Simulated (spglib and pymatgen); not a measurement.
Space group P6/mmm (No. 191); a = b = 4.9684 Å, c = 4.0843 Å, α = β = 90.00°, γ = 120.00°

```
atom  site  symmetry       x       y       z
----  ----  --------  ------  ------  ------
Yb      1a     6/mmm  0.0000  0.0000  0.0000
Cu      2c      -6m2  0.3333  0.6667  0.0000
Cu      3g       mmm  0.5000  0.5000  0.5000
```

### Question
Decompose the zone-centre vibrations into irreducible representations and say which are IR or Raman active.

### Answer
Point group 6/mmm, 6 atoms in the primitive cell, 18 modes. Γ = B1g + E2g + 3A2u + B1u + B2u + 4E1u + E2u. Acoustic: A2u + E1u. IR active: 2A2u + 3E1u. Raman active: E2g. Silent: B1g + B1u + B2u + E2u. (Labels as in phonopy's character tables, standard setting.)

### Question
Can this crystal be polar, piezoelectric or chiral, and how many independent tensor components has it?

### Answer
```
Item                                                                                    Value
------------------------  -------------------------------------------------------------------
Point group                                                                             6/mmm
Centre of inversion                                                                       yes
Chiral (Sohncke) group                                                                     no
Spontaneous polarisation                                                            forbidden
Dielectric tensor                                       2 independent; non-zero ε11, ε22, ε33
Piezoelectric tensor                                                                 all zero
Elastic tensor            5 independent; non-zero C11, C12, C13, C22, C23, C33, C44, C55, C66
```

(Cartesian frame: a along x, b in the xy plane; Voigt indices.)

Coordinates from mp-1607 of the Materials Project (computed, not measured). Analysis: spglib and pymatgen, 0.01 Å.
